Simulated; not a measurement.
## A self-consistent single point of IrF3 (P1, 8 atoms in the cell) with the unnamed code

Level of theory: HSE06, default PAW files made with PBE (plane waves; the unnamed code).

This input was run:

Input for the unnamed code:
```yaml
crystal:
  lattice:
    - [2.479445, 1.431508, 4.571613]
    - [-2.479445, 1.431508, 4.571613]
    - [0.000000, -2.863016, 4.571613]
  atoms:
    - { symbol: Ir, position: [-0.005626, 0.001393, 0.008608] }
    - { symbol: Ir, position: [0.501653, 0.505983, 0.495393] }
    - { symbol: F, position: [0.922167, 0.247659, 0.579119] }
    - { symbol: F, position: [0.072003, 0.749159, 0.426752] }
    - { symbol: F, position: [0.575720, 0.920320, 0.250182] }
    - { symbol: F, position: [0.425719, 0.081626, 0.743992] }
    - { symbol: F, position: [0.262838, 0.575439, 0.915878] }
    - { symbol: F, position: [0.745525, 0.418421, 0.080077] }
basis:
  ecutwfc: 420.0 eV
kpoints:
  mp_grid:
    grid: [3, 3, 3]
hamiltonian:
  xc: hse06
  pseudopotentials:
    kind: paw
scf:
  occupations:
    method: fixed
output:
  forces: true
  eigenvalues: true
  stress: true
```

Output, abridged:

```
WARN output.stress: scf.convergence.dr2_threshold = 1e-7 eV (the SCF's general default) is looser than the 8e-10 eV advised for a printed stress (1e-10 eV for …
WARN output.stress: scf.exx.energy_threshold = 1e-6 eV is looser than the 8e-8 eV advised for a stress under a hybrid functional (1e-8 eV for each atom of the …
WARN dft: RAYON_NUM_THREADS=1 ignored (pool sized by the plan → 1); use --threads N
Pseudopotentials: kind: paw
Pseudopotential: Ir, paw, valence charge 17
Pseudopotential: F, paw, valence charge 7
davidson cushion auto → on  (no smearing: the cushion is to keep the highest requested band from converging to the state above it …
Crystal: 8 atoms, lattice volume = 97.357 Å³
Basis set: ecut = 420 eV, 1887 PW (Γ), exchange–correlation on 80×80×80 points (8 copies of the dense FFT grid, shifted against one another)
Bands: 46, of which v1, the nominal top of the filled ones, is band 38 counted from 1 (37 counted from 0)
Symmetry: 1 space group operations
Space group: P1 (ITA 1), of the structure as read, at distance tolerance 4.6e-5 Å
k-points: 14 of 27 (time reversal used)
PAW frozen core: Ir, regenerated for the run's functional, and the local potential with it
PAW frozen core: F, regenerated for the run's functional, and the local potential with it
Initial density: superposition of atomic densities (neutral atoms: chi_scale 0, normalization atom), corrected by the library's trained network
Initial wavefunctions: pseudopotential atomic-orbital guess
Eigensolver: davidson
Functional: x = pbe(κ = 0.804, μ = 0.2195149727645171), c = pbe(β = 0.06672455060314922), warm-up for x = pbe(κ = 0.804, μ = 0.2195149727645171) + 0.25 (exact − pbe) at short range (hse, ω = 0.20786987370883472 Å⁻¹), c = pbe(β = [...]
   [... inner SCF lines left out ...]
SCF 1 stopped early in 5 iterations: F = -28714.164294 eV  dr2 = 8.76e-5
Functional: x = pbe(κ = 0.804, μ = 0.2195149727645171) + 0.25 (exact − pbe) at short range (hse, ω = 0.20786987370883472 Å⁻¹), c = pbe(β = 0.06672455060314922); HSE06 as pw.x's `hse` composes it (authors' and Libxc's form: `xc: wpbeh`)
Exchange kernel: α = 0.2500, screened, ω = 0.2079 Å⁻¹, Wigner–Seitz truncation, v(0) = 1021.1682 eV·Å³, q-mesh 3×3×3, nearest image of the exchange supercell L = 14.88 Å, pair-density grid 24×24×24, without the augmentation charges, whose exchange [...]
SCF 2 stopped early in 8 iterations: F = -28717.241284 eV  dr2 = 2.70e-5
hybrid outer 1: dexx = +1.012e-1 eV, tail = 3.01e-4 eV
Exchange kernel: α = 0.2500, screened, ω = 0.2079 Å⁻¹, Wigner–Seitz truncation, v(0) = 1021.1682 eV·Å³, q-mesh 3×3×3, nearest image of the exchange supercell L = 14.88 Å, pair-density grid 24×24×24, without the augmentation charges, whose exchange [...]
SCF 3 converged in 6 iterations: F = -28717.241664 eV  dr2 = 2.02e-9
hybrid outer 2: dexx = +1.579e-5 eV, tail = 2.03e-7 eV, Δε = 3.52e-3 eV (about 1.09e-4 eV left of the loop's levels), ΔF = 2.39e-2 eV/Å (tail 2.93e-3)
Exchange kernel: α = 0.2500, screened, ω = 0.2079 Å⁻¹, Wigner–Seitz truncation, v(0) = 1021.1682 eV·Å³, q-mesh 3×3×3, nearest image of the exchange supercell L = 14.88 Å, pair-density grid 24×24×24, without the augmentation charges, whose exchange [...]
SCF 4 converged in 3 iterations: F = -28717.241665 eV  dr2 = 9.89e-10
hybrid outer 3: dexx = +1.766e-8 eV, tail = 2.37e-9 eV, Δε = 2.10e-4 eV (about 2.50e-5 eV left of the loop's levels), ΔF = 2.46e-4 eV/Å (tail 2.54e-4)
hybrid SCF converged: 3 outer / 17 inner (+5 warm-up), last move |dexx| = 1.77e-8 eV, tail = 2.37e-9 eV
Stability not checked (fock_operator)
Free energy (F): -28717.241665 eV
Frozen-core exchange: fock
Harris-Foulkes:  -28717.241665 eV  (|F-HF|=5.31e-10)
Internal energy: -28717.241665 eV  (E = F + TS)
E sigma→0 (E₀):  -28717.241665 eV
Fermi energy:    7.307223 eV
--- Per-component energies (eV) ---
  E_band       = -995.507438
  E_kinetic    = 2488.083012
  E_local      = -7197.254234  (includes V_loc(G=0)·N_el)
  E_nonlocal   = 585.111191
  E_hartree    = 2689.116621
  E_xc         = -801.825461
  E_vxc        = -951.334921  (∫ρ·V_xc dr)
  E_exx        = -273.939137  (= α·E_x^exact, valence–valence)
  E_paw        = -19584.315384  (= ΣΔE_a)
  E_vpaw       = -750.480524  (= ΣTr[D̂ρ^β])
  E_aug_tail   = 0.012783  (compensation charges beyond the density's cutoff)
  E_ewald      = -6617.648576
  E_core_change = -4.582479  (= ΣΔE_core)
  E_smearing   = -0.000000  (= −TS)
  E_closure    = -0.000001  (closes the sum)
  Σ components = -28717.241665   (vs F -28717.241665, Δ=0.00e0)
--- Forces (eV/Å), atoms counted from 1 ---
  atom   1  Ir     0.92044253     0.98508196    -0.71076092
  atom   2  Ir     0.49369225    -0.80206274    -0.60387105
  atom   3  F     -0.27744104    -0.40941941     0.12276715
  atom   4  F      0.37047505     0.32440189     0.27510468
  atom   5  F      0.10157992     0.40737917     0.42790679
  atom   6  F     -0.70078857    -0.39106080    -0.12772039
  atom   7  F     -0.74313473     0.08862558     0.32450287
  atom   8  F     -0.16482246    -0.20291808     0.29207246
  max |Σ_I F_I| component: 2.76e-5 eV/Å
--- Stress (GPa, compression-positive) ---
       -3.592857      -0.832273      -1.527304
       -0.832274      -2.606211      -0.293692
       -1.527304      -0.293691      -2.441425
  P = ⅓ Tr σ = -2.8802 GPa (-28.802 kbar)
  The stress holds the Pulay correction. Without it, at fixed plane waves, as pw.x and ABINIT print it: P = -3.2753 GPa
--- Band table (eV; the first three rows and the last of 14) ---
  k-point 0: bands = ["-88.5690", "-88.4977", "-44.1532", "-44.1448", "-44.0984", "-44.0847", "-44.0712", "-44.0458", "-19.3339", "-18.8081", "-18.7353", "-18.3434", "-18.2668", "-18.2434", "-1.3796", "-1.3374", "-1.2508", "-0.2976", "-0.2434", [...]
  k-point 1: bands = ["-88.5690", "-88.4977", "-44.1524", "-44.1439", "-44.0957", "-44.0862", "-44.0727", "-44.0481", "-19.0951", "-18.7758", "-18.6902", "-18.4766", "-18.3920", "-18.3308", "-0.9930", "-0.9070", "-0.7990", "-0.2696", "-0.2406", [...]
  k-point 2: bands = ["-88.5690", "-88.4977", "-44.1525", "-44.1438", "-44.0956", "-44.0865", "-44.0723", "-44.0482", "-19.0891", "-18.8078", "-18.6639", "-18.4498", "-18.4108", "-18.3386", "-1.0023", "-0.8790", "-0.8250", "-0.2545", "-0.2303", [...]
  k-point 13: bands = ["-88.5690", "-88.4977", "-44.1541", "-44.1441", "-44.0980", "-44.0856", "-44.0689", "-44.0484", "-18.9534", "-18.8631", "-18.6728", "-18.5057", "-18.4195", "-18.3507", "-1.5093", "-1.0363", "-0.9146", "-0.1438", "0.2077", [...]
```

The run converged, with 22 iterations in all over 4 SCF loops.

The starting cell comes from a database of computed structures (which also holds hypothetical and non-ambient phases and stackings), without a prior relaxation at this level. Its atoms were displaced at random from the sites of space group no. 167. Spin-orbit coupling is off. Forces in this geometry exceed 1 eV/Å. The unnamed code's pressure includes its estimate of the finite-basis (Pulay) stress.

Cost on one core of a shared machine: roughly 3 min.
